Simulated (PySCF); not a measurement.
Gas-phase reaction: CH3 + C2H3 (vinyl) → C3H6 (cyclic)

Computed with PySCF and rigid-rotor harmonic-oscillator thermochemistry at 1 bar. Table values come from the NASA 1993 polynomials. † marks an energy on the PBE0/def2-TZVP geometry and frequencies; other levels use their own. 6-31G* has spherical d functions here. Open shells (unrestricted): CH3 (multiplicity 2), C2H3 (vinyl) (multiplicity 2); the rest are closed-shell singlets. B3LYP is the form with VWN-RPA correlation. The harmonic model lacks anharmonicity and excited electronic states, which grow with temperature; levels with a mode under 35 cm⁻¹ are left out. The table's entry may be an old estimate for C2H3 (vinyl) (not checked at source).

ΔH° and ΔS° at 298 K: table -393 kJ, -190 J/K; B3LYP/6-31G* -380 kJ, -192 J/K; B3LYP/def2-TZVP† -357 kJ, -191 J/K; BLYP/def2-TZVP† -341 kJ, -191 J/K.

Task: With the heat capacities included, give log10 K at 600, 800, 1000, 1400, 1800 K for each.

Result: 
```csv
T (K),table,B3LYP/6-31G*,B3LYP/def2-TZVP†,BLYP/def2-TZVP†
600,24.1,22.9,20.9,19.5
800,15.5,14.5,13.0,11.9
1000,10.3,9.4,8.3,7.4
1400,4.4,3.7,2.9,2.3
1800,1.2,0.6,0.0,-0.5
```
Ten kJ in ΔG° is worth 0.87 decades in K at 600 K and 0.29 at 1800 K. Holding ΔH° and ΔS° at their 298 K values would give 1.5 (table), 1.0 (B3LYP/6-31G*), 0.4 (B3LYP/def2-TZVP†) at 1800 K.
